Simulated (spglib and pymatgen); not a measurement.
# MgGa: one structure

MgGa: cubic, a = 3.3295 Å, b = 3.3295 Å, c = 3.3295 Å, α = 90.00°, β = 90.00°, γ = 90.00°.

Problem. Give the spacings of the planes (123) and (210) and the angle between them.

Solution. d(123) = 0.890 Å, d(210) = 1.489 Å, angle between normals 61.4°; both lie in the zone [-1 2 -1].

Problem. Compute d for (1 0 -1) and (-1 2 2) and their interplanar angle.

Solution. d(1 0 -1) = 2.354 Å, d(-1 2 2) = 1.110 Å, angle between normals 135.0°; both lie in the zone [2 -1 2].

Problem. Compute d for (-1 -1 2) and (-1 1 2) and their interplanar angle.

Solution. d(-1 -1 2) = 1.359 Å, d(-1 1 2) = 1.359 Å, angle between normals 48.2°; both lie in the zone [-2 0 -1].

Coordinates from mp-1094849 of the Materials Project (computed, not measured). By spglib and pymatgen, symprec 0.01 Å.
